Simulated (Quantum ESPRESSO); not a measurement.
Output of a Quantum ESPRESSO run (abridged):

```
     Message from routine setup:
     using ibrav=0 with symmetry is DISCOURAGED, use correct ibrav instead
     G-vector sticks info
     --------------------
     sticks:   dense  smooth     PW     G-vecs:    dense   smooth      PW
     Sum        2383    2383    661                76321    76321   11191

     bravais-lattice index     =            0
     lattice parameter (alat)  =       9.7758  a.u.
     unit-cell volume          =     660.6101 (a.u.)^3
     number of atoms/cell      =            4
     number of atomic types    =            2
     number of electrons       =        44.00
     number of Kohn-Sham states=           26
     kinetic-energy cutoff     =      90.0000  Ry
     charge density cutoff     =     360.0000  Ry
     scf convergence threshold =      1.0E-10
     mixing beta               =       0.7000
     number of iterations used =            8  plain     mixing
     Exchange-correlation= PBESOL
                           (   1   4  10   8   0   0   0)

     crystal axes: (cart. coord. in units of alat)
               a(1) = (   0.000000   0.707107   0.707107 )
               a(2) = (   0.707107   0.000000   0.707107 )
               a(3) = (   0.707107   0.707107   0.000000 )

     reciprocal axes: (cart. coord. in units 2 pi/alat)
               b(1) = ( -0.707107  0.707107  0.707107 )
               b(2) = (  0.707107 -0.707107  0.707107 )
               b(3) = (  0.707107  0.707107 -0.707107 )

     ./Na.upf
     Pseudo is Norm-conserving, Zval =  9.0
     Using radial grid of 2016 points,  4 beta functions with:

     ./In.upf
     Pseudo is Norm-conserving + core correction, Zval = 13.0
     Using radial grid of 1940 points,  6 beta functions with:

     atomic species   valence    mass     pseudopotential
     Na                9.00    22.98980     Na( 1.00)
     In               13.00   114.81800     In( 1.00)

     48 Sym. Ops., with inversion, found (24 have fractional translation)

   Cartesian axes

     site n.     atom                  positions (alat units)
         1        Na     tau(   1) = (   0.7071068   0.7071068   0.7071068  )
         2        Na     tau(   2) = (   1.0606602   1.0606602   1.0606602  )
         3        In     tau(   3) = (   0.0000000   0.0000000   0.0000000  )
         4        In     tau(   4) = (   0.3535534   0.3535534   0.3535534  )

     number of k points=    10  Gaussian smearing, width (Ry)=  0.0100
                       cart. coord. in units 2pi/alat
        k(    1) = (   0.0000000   0.0000000   0.0000000), wk =   0.0160000
        k(    2) = (   0.1414214   0.1414214  -0.1414214), wk =   0.1280000
        k(    3) = (   0.2828427   0.2828427  -0.2828427), wk =   0.1280000
   [... 7 lines left out ...]

     Dense  grid:    76321 G-vectors     FFT dimensions: (  60,  60,  60)

     Initial potential from superposition of free atoms

     starting charge      43.9802, renormalised to      44.0000

     Self-consistent Calculation

     iteration #  1     ecut=    90.00 Ry     beta= 0.70
     Davidson diagonalization with overlap
     ethr =  1.00E-02,  avg # of iterations =  3.5

     Threshold (ethr) on eigenvalues was too large:
     Diagonalizing with lowered threshold

     Davidson diagonalization with overlap
     ethr =  8.13E-05,  avg # of iterations =  5.0

     total energy              =    -447.75238544 Ry
     estimated scf accuracy    <       0.03657943 Ry

     iteration #  2     ecut=    90.00 Ry     beta= 0.70
     Davidson diagonalization with overlap
     ethr =  8.31E-05,  avg # of iterations =  2.0

     total energy              =    -447.75817275 Ry
     estimated scf accuracy    <       0.00206923 Ry

     iteration #  3     ecut=    90.00 Ry     beta= 0.70
     Davidson diagonalization with overlap
     ethr =  4.70E-06,  avg # of iterations =  4.1

     total energy              =    -447.75855563 Ry
     estimated scf accuracy    <       0.00017466 Ry

   [... 3 blocks of this kind left out ...]

     iteration #  7     ecut=    90.00 Ry     beta= 0.70
     Davidson diagonalization with overlap
     ethr =  2.40E-11,  avg # of iterations =  2.4

     total energy              =    -447.75859064 Ry
     estimated scf accuracy    <          6.1E-10 Ry

     iteration #  8     ecut=    90.00 Ry     beta= 0.70
     Davidson diagonalization with overlap
     ethr =  1.39E-12,  avg # of iterations =  3.1

     End of self-consistent calculation

          k = 0.0000 0.0000 0.0000 (  9505 PWs)   bands (ev):

   -45.1943 -45.1824 -17.3213 -17.3213 -17.3213 -17.2737 -17.2737 -17.2737
    -7.1289  -7.1289  -7.1289  -7.1024  -7.1024  -6.8890  -6.8890  -6.8890
    -6.8667  -6.8667  -0.5862   6.9193   8.1462   8.1462   8.1462   8.9735
     8.9735   8.9735

          k = 0.1414 0.1414-0.1414 (  9549 PWs)   bands (ev):

   -45.1935 -45.1832 -17.3235 -17.3235 -17.3216 -17.2742 -17.2716 -17.2716
    -7.1457  -7.1457  -7.1252  -7.0779  -7.0779  -6.9063  -6.9063  -6.8952
    -6.8531  -6.8531  -0.2672   5.0983   7.5397   7.5397   7.6006   9.6334
     9.6334  10.5034

   [... 8 blocks of this kind left out ...]

     the Fermi energy is     7.4698 ev

!    total energy              =    -447.75859064 Ry
     estimated scf accuracy    <          8.1E-12 Ry
     smearing contrib. (-TS)   =      -0.00117399 Ry
     internal energy E=F+TS    =    -447.75741665 Ry

     The total energy is F=E-TS. E is the sum of the following terms:
     one-electron contribution =    -210.10061858 Ry
     hartree contribution      =     127.54469310 Ry
     xc contribution           =    -106.34629312 Ry
     ewald contribution        =    -258.85519805 Ry

     convergence has been achieved in   8 iterations

     Forces acting on atoms (cartesian axes, Ry/au):

     atom    1 type  1   force =    -0.00000000   -0.00000000   -0.00000000
   [... zero for the other atoms too ...]

     Total force =     0.000000     Total SCF correction =     0.000000

          total   stress  (Ry/bohr**3)                   (kbar)     P=        2.16
   0.00001468   0.00000000   0.00000000            2.16        0.00        0.00
   0.00000000   0.00001468   0.00000000            0.00        2.16        0.00
   0.00000000   0.00000000   0.00001468            0.00        0.00        2.16

   JOB DONE.
```

Reconstruct the input of this run.

Other spellings and defaults could give the same log, and not every line can be read from it. The input that was run (DFT, PBEsol, plane waves, PseudoDojo standard norm-conserving (PBESOL) pseudopotentials):

```fortran
&control
   calculation = 'scf',
   outdir = './tmp',
   pseudo_dir = './',
   tprnfor = .true.,
   tstress = .true.,
/
&system
   ibrav = 0,
   nat = 4,
   ntyp = 2,
   ecutwfc = 90,
   occupations = 'smearing',
   smearing = 'gauss',
   degauss = 0.0099958,
/
&electrons
   conv_thr = 1.0d-10,
/
ATOMIC_SPECIES
Na    22.9898  Na.upf
In   114.8180  In.upf
CELL_PARAMETERS angstrom
   0.000000000     3.657965000     3.657965000
   3.657965000     0.000000000     3.657965000
   3.657965000     3.657965000     0.000000000
ATOMIC_POSITIONS angstrom
Na    3.657965000    3.657965000    3.657965000
Na    5.486947500    5.486947500    5.486947500
In    0.000000000    0.000000000    0.000000000
In    1.828982500    1.828982500    1.828982500
K_POINTS automatic
5 5 5  0 0 0
```

The starting cell comes from a database of computed structures (which also holds hypothetical and non-ambient phases and stackings), without a prior relaxation at this level.
